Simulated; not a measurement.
Worked example: self-consistent single point of SrTe (Fm-3m, 2 atoms in the cell) in the unnamed code.

Computed with PBE, PAW files (plane waves; the unnamed code).

```yaml
crystal:
  lattice:
    - [0.00000, 3.38537, 3.38537]
    - [3.38537, 0.00000, 3.38537]
    - [3.38537, 3.38537, 0.00000]
  atoms:
    - { symbol: Sr, position: [0.00000, 0.00000, 0.00000] }
    - { symbol: Te, position: [0.50000, 0.50000, 0.50000] }
```

Reference input (self-consistent single point, DFT, PBE, plane waves, PAW files): kpoints.mp_grid.grid = 9 9 9; hamiltonian.xc = pbe; hamiltonian.pseudopotentials = {kind: paw} (the program's default PAW files); scf.occupations.method = fixed. This run's input differs from it in these lines:

Input for the unnamed code:
```diff
@@ -10,3 +10,3 @@
 kpoints:
-  mp_grid: { grid: [9, 9, 9] }
+  mp_grid: { grid: [7, 7, 7] }
 hamiltonian:
```

Output (repeated stretches shortened):

```
SCF iter   1: F=—  HF=-10528.162555 eV  |F-HF|=—  |Δ(HF+E_count)|=         —  Δρ=2.89e-2  dr2=1.14e0  ethr=3.10e-3  ⟨swp⟩=6.2  Hψ=1881  notcnv=0  defer=29
all-band conjugate gradients solve this SCF's bands
preconditioner: auto → none
SCF iter   2: F=—  HF=-10527.781360 eV  |F-HF|=—  |Δ(HF+E_count)|=   3.81e-1  Δρ=1.05e-2  dr2=1.22e-1  ethr=3.10e-3  ⟨swp⟩=3.4  Hψ=939  notcnv=0  defer=15
SCF iter   3: F=—  HF=-10527.779788 eV  |F-HF|=—  |Δ(HF+E_count)|=   1.57e-3  Δρ=5.44e-3  dr2=1.88e-2  ethr=4.71e-4  ⟨swp⟩=2.9  Hψ=497  notcnv=0  defer=35
SCF iter   4: F=—  HF=-10527.791123 eV  |F-HF|=—  |Δ(HF+E_count)|=   1.13e-2  Δρ=7.84e-4  dr2=4.51e-4  ethr=7.24e-5  ⟨swp⟩=2.0  Hψ=466  notcnv=0  defer=35
SCF iter   5: F=—  HF=-10527.791408 eV  |F-HF|=—  |Δ(HF+E_count)|=   2.85e-4  Δρ=1.18e-4  dr2=5.23e-6  ethr=1.73e-6  ⟨swp⟩=2.3  Hψ=548  notcnv=0  defer=35
SCF iter   6: F=—  HF=-10527.791415 eV  |F-HF|=—  |Δ(HF+E_count)|=   6.70e-6  Δρ=1.78e-5  dr2=8.18e-8  ethr=3.85e-10  ⟨swp⟩=10.9  Hψ=2738  notcnv=0
SCF iter   7: F=-10527.791415 eV  HF=-10527.791415 eV  |F-HF|=1.36e-9  |Δ(HF+E_count)|=   1.14e-7  Δρ=1.25e-6  dr2=8.00e-10  ethr=3.15e-10  ⟨swp⟩=3.6  Hψ=1452  notcnv=0
SCF 1 converged in 7 iterations: F = -10527.791415 eV  dr2 = 8.00e-10
Free energy (F): -10527.791415 eV
Internal energy: -10527.791415 eV  (E = F + TS)
E sigma→0 (E₀):  -10527.791415 eV
Fermi energy:    6.189246 eV
--- Forces (eV/Å), atoms counted from 1 ---
  atom   1  Sr     0.00000000    -0.00000000     0.00000000
  atom   2  Te    -0.00000000     0.00000000     0.00000000
--- Stress (GPa, compression-positive) ---
       -0.712843      -0.000000      -0.000000
       -0.000000      -0.712843       0.000000
       -0.000000      -0.000000      -0.712843
  P = ⅓ Tr σ = -0.7128 GPa (-7.128 kbar)
  The stress holds the Pulay correction. Without it, at fixed plane waves, as pw.x and ABINIT print it: P = -0.7216 GPa
```

The run converged in 7 iterations. Against the reference run the free energy hardly moves (within 1 meV/atom), the pressure stays at -0.71 GPa and the gap on the mesh goes from 1.868 to 1.888 eV.

The starting cell comes from a database of computed structures (which also holds hypothetical and non-ambient phases and stackings), without a prior relaxation at this level. Its lattice was rescaled by a random factor within 2.5 % of one. Spin-orbit coupling is off. The unnamed code's pressure includes its estimate of the finite-basis (Pulay) stress.
